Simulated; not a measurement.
A user runs the unnamed code on Tl2S (Pn-3m, 6 atoms in the cell) and asks whether the run is sound. The aim is a self-consistent single point with DFT, PBE, plane waves, default PAW files.

This input was run:

Input for the unnamed code:
```yaml
# Tl2S
crystal:
  lattice:
    - [7.126728, 0.000000, 0.000000]
    - [0.000000, 7.126728, 0.000000]
    - [0.000000, 0.000000, 7.126728]
  atoms:
    - { symbol: Tl, position: [0.750000, 0.750000, 0.750000] }
    - { symbol: Tl, position: [0.750000, 0.250000, 0.250000] }
    - { symbol: Tl, position: [0.250000, 0.750000, 0.250000] }
    - { symbol: Tl, position: [0.250000, 0.250000, 0.750000] }
    - { symbol: S, position: [0.000000, 0.000000, 0.000000] }
    - { symbol: S, position: [0.500000, 0.500000, 0.500000] }
basis:
  ecutwfc: 105.0
kpoints:
  mp_grid: { grid: [3, 3, 3] }
hamiltonian:
  xc: pbe
  pseudopotentials: { kind: paw }
scf:
  occupations: { method: fermi_dirac, width: 0.1 }
output:
  forces: true
  eigenvalues: true
  stress: true
```

Log, with long lists cut:

```
WARN basis.ecutwfc = 105 eV is below the records' recommended cutoff, and the density's cutoff is lower with it unless basis.ecutrho_ratio is high enough to …
WARN dft: RAYON_NUM_THREADS=1 ignored (pool sized by the plan → 1); use --threads N
Pseudopotentials: kind: paw
Pseudopotential: Tl, paw, valence charge 13
Pseudopotential: S, paw, valence charge 6
Crystal: 6 atoms, lattice volume = 361.968 Å³
Basis set: ecut = 105 eV, 895 PW (Γ), exchange–correlation on 48×48×48 points (8 copies of the dense FFT grid, shifted against one another)
Bands: 39, of which v1, the nominal top of the filled ones, is band 32 counted from 1 (31 counted from 0)
Symmetry: 48 space group operations
Space group: Pn-3m (ITA 224), of the structure as read, at distance tolerance 7.1e-5 Å
k-points: 4 of 27
Initial density: superposition of atomic densities (neutral atoms: chi_scale 0, normalization atom), corrected by the library's trained network
Initial wavefunctions: pseudopotential atomic-orbital guess
Eigensolver: davidson
Functional: x = pbe(κ = 0.804, μ = 0.2195149727645171), c = pbe(β = 0.06672455060314922)
SCF iter   1: F=—  HF=-47325.356811 eV  |F-HF|=—  |Δ(HF+E_count)|=         —  Δρ=2.44e-1  dr2=1.93e2  ethr=1.77e-3  ⟨swp⟩=5.8  Hψ=619  notcnv=0
all-band conjugate gradients solve this SCF's bands
preconditioner: auto → Resta (q_TF=auto, 2.044 Å⁻¹)
SCF iter   2: F=—  HF=-47246.687592 eV  |F-HF|=—  |Δ(HF+E_count)|=    7.87e1  Δρ=1.19e-1  dr2=4.15e1  ethr=1.77e-3  ⟨swp⟩=3.2  Hψ=501  notcnv=0
   [... lines left out ...]
SCF iter  10: F=—  HF=-47222.562222 eV  |F-HF|=—  |Δ(HF+E_count)|=   2.77e-7  Δρ=3.09e-5  dr2=4.41e-6  ethr=1.15e-8  ⟨swp⟩=1.0  Hψ=156  notcnv=0
SCF iter  11: F=-47222.562222 eV  HF=-47222.562222 eV  |F-HF|=6.62e-10  |Δ(HF+E_count)|=   1.25e-7  Δρ=2.28e-6  dr2=2.04e-8  ethr=1.56e-10  ⟨swp⟩=3.0  Hψ=518  notcnv=0
the search or the solves at the SCF's close seem to have found levels that the self-consistency loop had missed (the run counts 1) …
SCF 1 converged in 11 iterations: F = -47222.562222 eV  dr2 = 2.04e-8
Free energy (F): -47222.562222 eV
Internal energy: -47222.545798 eV  (E = F + TS)
E sigma→0 (E₀):  -47222.554010 eV
Entropy (-TS):   -0.016424 eV (-2.737 meV/atom)
Fermi energy:    2.347716 eV
--- Forces (eV/Å), atoms counted from 1 ---
  atom   1  Tl     0.00000000    -0.00000000     0.00000000
   [... zero for the other atoms too ...]
--- Stress (GPa, compression-positive) ---
       -3.768662       0.000000       0.000000
       -0.000000      -3.768662       0.000000
        0.000000       0.000000      -3.768662
  P = ⅓ Tr σ = -3.7687 GPa (-37.687 kbar)
  The stress holds the Pulay correction. Without it, at fixed plane waves, as pw.x and ABINIT print it: P = -308.5720 GPa
```

Problem. Is anything amiss in this input, and did it matter?

Solution. The run is not sound. The fault is a basis or grid far too coarse for these potentials. Far below the cutoff that the potentials were made for, the basis cannot represent the orbitals near the nuclei, and energies, forces and above all the stress go wrong. To fix it, restore the cutoff that the potentials need and check convergence. The run converged in 11 iterations without an error; against the sound input the free energy rises by 59.5 eV/atom, the pressure goes from -1.23 to -3.77 GPa and the gap on the mesh goes from 0.429 to 0.731 eV. At a fixed set of plane waves, without the program's Pulay estimate, the pressure is -308.57 GPa against -1.24 GPa.

An input that runs soundly differs in these lines (not the only fix; some lines may just follow from the change or write a value another way):
```diff
-basis:
-  ecutwfc: 105.0
```

With that input, the run converged in 8 iterations: free energy E − TS (on the zero of these files) -47579.7170 eV; gap on the k-point mesh 0.43 eV; pressure -1.23 GPa (DFT, PBE, plane waves, default PAW files).

On the sound input: the starting cell was generated: these elements placed on a structure prototype, without a prior relaxation; it need not be a known phase or ordering of this composition. Its lattice was rescaled by a random factor within 2.5 % of one. Spin-orbit coupling is off. The unnamed code's pressure includes its estimate of the finite-basis (Pulay) stress.
